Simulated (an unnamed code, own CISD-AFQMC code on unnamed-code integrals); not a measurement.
CH5BSi, SMILES `BC=[SiH2]` (charge 0, multiplicity 1).

Cartesian coordinates (Å):
```xyz
8

B     -1.3578    -0.3161     0.1520
C      0.0309    -0.5837    -0.3821
Si     1.2578     0.5459     0.0270
H     -2.2770    -1.0383    -0.0955
H     -1.5582     0.6431     0.8414
H      0.2603    -1.4407    -1.0062
H      2.6702     0.4722    -0.4085
H      0.9738     1.7176     0.8719
```
Charge 0, spin multiplicity 1.

Frozen-core correlation energies in cc-pVDZ at a geometry from B3LYP-D3(BJ)/def2-TZVP, on an HF energy of -354.33109 Ha (<S^2> = 0.00). Wave-function levels are from the unnamed code, the walk from an own CISD-AFQMC code on the unnamed code integrals (time step 0.005/Ha, trial state from CCSD amplitudes, largest double 0.10).

```
level    correlation energy (mHa)
-------  ------------------------
MP2                        -319.6
CCSD                       -362.8
CCSD(T)                    -375.7
```

Q: What correlation energy does phaseless AFQMC give, and where does it lie among these levels?

A: -377.4 ± 0.4 mHa (one standard error). AFQMC minus each level: MP2 -57.9 mHa, CCSD -14.6 mHa, CCSD(T) -1.7 mHa.
